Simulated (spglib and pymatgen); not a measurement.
**RbSc(SO$_{4}$)$_{2}$ in P321**

Space group P321 (No. 150); a = 5.0596 Å, b = 5.0596 Å, c = 8.7685 Å, α = 90.00°, β = 90.00°, γ = 120.00°

| atom | site | symmetry | x | y | z |
|---|---|---|---|---|---|
| Rb | 1b | 32. | 0.0000 | 0.0000 | 0.5000 |
| Sc | 1a | 32. | 0.0000 | 0.0000 | 0.0000 |
| S | 2d | 3.. | 0.3333 | 0.6667 | 0.2106 |
| O | 6g | 1 | 0.0960 | 0.3617 | 0.1514 |
| O | 2d | 3.. | 0.3333 | 0.6667 | 0.3768 |

Q: Do the factor-group analysis of the Γ-point phonons.

A: Point group 32, 12 atoms in the primitive cell, 36 modes. Γ = 5A1 + 7A2 + 12E. Acoustic: A2 + E. IR active: 6A2 + 11E. Raman active: 5A1 + 11E. Silent: none. (Labels as in phonopy's character tables, standard setting.)

The structure is the DFT-relaxed one (GGA, GGA+U or r2SCAN) of Materials Project entry mp-1209187. By spglib and pymatgen, symprec 0.01 Å.
